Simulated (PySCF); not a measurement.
Gas-phase reaction: 2 C₃H₄ (propyne) + 2 C₆H₅ (phenyl) = 3 C₆H₆

Method: PySCF energies (xtb for GFN2) plus ideal-gas RRHO corrections (1 bar). Table values come from the NASA 1993 polynomials. † marks an energy on the PBE0/def2-TZVP geometry and frequencies; other levels use their own. 6-31G* has spherical d functions here. Open shells (unrestricted): C₆H₅ (phenyl) (multiplicity 2); the rest are closed-shell singlets. GFN2 has no spin-polarisation term. B3LYP is the form with VWN-RPA correlation. The harmonic model lacks anharmonicity and excited electronic states, which grow with temperature; levels with a mode under 35 cm⁻¹ are left out. The table's entry may be an old estimate for C₆H₅ (phenyl) (not checked at source).

ΔH° and ΔS° at 298 K: table -795 kJ, -266 J/K; B3LYP/6-31G* -804 kJ, -267 J/K; BLYP/def2-TZVP† -741 kJ, -264 J/K; GFN2-xTB -842 kJ, -269 J/K; M06-2X/def2-TZVP† -788 kJ, -264 J/K.

**Question.** With the heat capacities included, give log10 K at 500, 800, 1400, 1600, 2000 K for each.

**Answer.** 
| T (K) | table | B3LYP/6-31G* | BLYP/def2-TZVP† | GFN2-xTB | M06-2X/def2-TZVP† |
|---|---|---|---|---|---|
| 500 | 69.0 | 69.9 | 63.5 | 73.7 | 68.4 |
| 800 | 37.7 | 38.1 | 34.2 | 40.5 | 37.3 |
| 1400 | 15.4 | 15.5 | 13.3 | 16.8 | 15.1 |
| 1600 | 11.7 | 11.8 | 9.9 | 12.9 | 11.4 |
| 2000 | 6.6 | 6.5 | 5.1 | 7.5 | 6.3 |
Ten kJ in ΔG° is worth 1.04 decades in K at 500 K and 0.26 at 2000 K. Holding ΔH° and ΔS° at their 298 K values would give 6.9 (table), 7.1 (B3LYP/6-31G*), 5.5 (BLYP/def2-TZVP†) at 2000 K.
